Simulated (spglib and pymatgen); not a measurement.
# Gd2(Zn2Ge)3 structure problem

A powder of Gd$_{2}$(Zn$_{2}$Ge)$_{3}$ is hexagonal.

Simulated powder pattern, Fe Kα, λ = 1.93735 Å (kinematic, ideal powder, no thermal factors, no anomalous dispersion; the 18 strongest lines at most, above 1 %, up to 2θ = 90°):

| 2θ (°) | I/Imax (%) |
|---|---|
| 29.76 | 8.4 |
| 34.50 | 6.6 |
| 41.27 | 100 |
| 44.96 | 15 |
| 46.19 | 23 |
| 52.82 | 31 |
| 54.85 | 50 |
| 57.74 | 23 |
| 64.63 | 13 |
| 66.30 | 2.0 |
| 69.02 | 1.9 |
| 69.15 | 13 |
| 71.82 | 5.4 |
| 76.93 | 11 |
| 80.52 | 3.4 |
| 82.06 | 18 |
| 85.59 | 5.1 |
| 87.24 | 6.7 |

Index the lines and give the lattice centring and cell parameters.

Centring P, a = b = 7.5446 Å, c = 4.0128 Å, α = β = 90.00°, γ = 120.00°. Lines: 29.76° (1 1 -2 0), 34.50° (2 0 -2 0), 41.27° (1 1 -2 1), 44.96° (2 0 -2 1), 46.19° (2 1 -3 0), 52.82° (3 0 -3 0), 54.85° (2 1 -3 1), 57.74° (0002), 64.63° (3 1 -4 0), 66.30° (1 1 -2 2), 69.02° (2 0 -2 2), 69.15° (2 2 -4 1), 71.82° (3 1 -4 1), 76.93° (2 1 -3 2), 80.52° (3 2 -5 0), 82.06° (3 0 -3 2), 85.59° (4 1 -5 0), 87.24° (3 2 -5 1). The structure behind the pattern has space group P-62m (No. 189); the lines alone need not fix it.

The structure is the DFT-relaxed one (GGA, GGA+U or r2SCAN) of Materials Project entry mp-582406. By spglib and pymatgen, symprec 0.01 Å.
